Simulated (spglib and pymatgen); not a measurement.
Simulated powder pattern, Cu Kα1, λ = 1.54056 Å (kinematic, ideal powder, no thermal factors, no anomalous dispersion; the 14 strongest lines at most, above 1 %, up to 2θ = 90°):

```json
[
 {"2θ (°)": "19.05", "I/Imax (%)": "47"},
 {"2θ (°)": "21.34", "I/Imax (%)": "57"},
 {"2θ (°)": "21.82", "I/Imax (%)": "21"},
 {"2θ (°)": "25.35", "I/Imax (%)": "21"},
 {"2θ (°)": "27.20", "I/Imax (%)": "54"},
 {"2θ (°)": "29.10", "I/Imax (%)": "100"},
 {"2θ (°)": "31.24", "I/Imax (%)": "21"},
 {"2θ (°)": "31.25", "I/Imax (%)": "51"},
 {"2θ (°)": "34.47", "I/Imax (%)": "25"},
 {"2θ (°)": "41.58", "I/Imax (%)": "22"},
 {"2θ (°)": "42.02", "I/Imax (%)": "20"},
 {"2θ (°)": "42.86", "I/Imax (%)": "22"},
 {"2θ (°)": "46.46", "I/Imax (%)": "26"},
 {"2θ (°)": "52.03", "I/Imax (%)": "22"}
]
```

### Question
To which candidate does the pattern belong?
(A) BiPO4, P2₁/c (No. 14), a = 6.4671 Å, b = 6.9389 Å, c = 8.1485 Å, α = γ = 90.00°, β = 126.49°
(B) FePO4, P6₄22 (No. 181), a = b = 5.3138 Å, c = 11.7111 Å, α = β = 90.00°, γ = 120.00°
(C) VBiO4, Pbcn (No. 60), a = 5.1089 Å, b = 12.0557 Å, c = 5.3716 Å, α = β = γ = 90.00°
(D) FePO4, P3₁21 (No. 152), a = b = 5.0492 Å, c = 11.2724 Å, α = β = 90.00°, γ = 120.00°

### Answer
A, BiPO4, P2₁/c (No. 14), a = 6.4671 Å, b = 6.9389 Å, c = 8.1485 Å, α = γ = 90.00°, β = 126.49°

Other candidates: FePO4, DFT-relaxed, Materials Project mp-19109; VBiO4, DFT-relaxed, Materials Project mp-540864; FePO4, DFT-relaxed, Materials Project mp-19752.

Structure: Materials Project mp-1190564, relaxed with DFT. By spglib and pymatgen, symprec 0.01 Å.
